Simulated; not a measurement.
C2H2, SMILES `C#C` (charge 0, multiplicity 1).

Cartesian coordinates (Å):
```xyz
4

C     -0.5490     0.2481     0.2324
C      0.5490     0.1466    -0.2324
H     -1.5241     0.3383     0.6452
H      1.5241     0.0565    -0.6452
```
Charge 0, spin multiplicity 1.

Give the natural occupations of the active orbitals, the CASSCF energy and the corrected energy for frozen-core fic-MRCISD+Q@CASSCF(10e,10o)/cc-pVTZ // B3LYP-D3(BJ)/def2-TZVP.


| Property | Result |
|---|---|
| natural occupations | 1.98, 1.98, 1.98, 1.94, 1.94, 0.06, 0.06, 0.03, 0.02, 0.01 |
| CASSCF energy | -76.9967 Ha |
| corrected energy | -77.1865 Ha |
| weight of the reference | 0.948 |
